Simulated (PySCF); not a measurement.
Computed shifts of a molecule C₂H₅NO₂Si, HF/pcSseg-1 in PySCF, GIAO, gas phase, atoms alike by connectivity averaged where their shifts nearly agree, in ppm (number of nuclei): ¹³C: 182.3 (1), 179.7 (1). ¹⁵N: 284.3 (1). ²⁹Si: -33.4 (1). ¹H: 8.99 (1), 8.76 (1), 4.85 (3). References: ¹⁷O against H2O (σ = 333.0 ppm); ¹³C against TMS (σ = 192.6 ppm); ¹⁵N against NH3 (σ = 267.3 ppm); ²⁹Si against TMS (σ = 393.8 ppm); ¹H against TMS (σ = 31.99 ppm), references at their B3LYP-D3(BJ)/def2-TZVP geometries, non-relativistic. Geometry optimised at r2SCAN-D4/def2-SVP. The values are those of a single conformer.

Which molecule gave these data?
A. N#CO[SiH2]CO
B. CC1=N[Si@H](O)O1
C. O=C/N=C/O[SiH3]
D. N[SiH]1OC=CO1

C, O=C/N=C/O[SiH3]
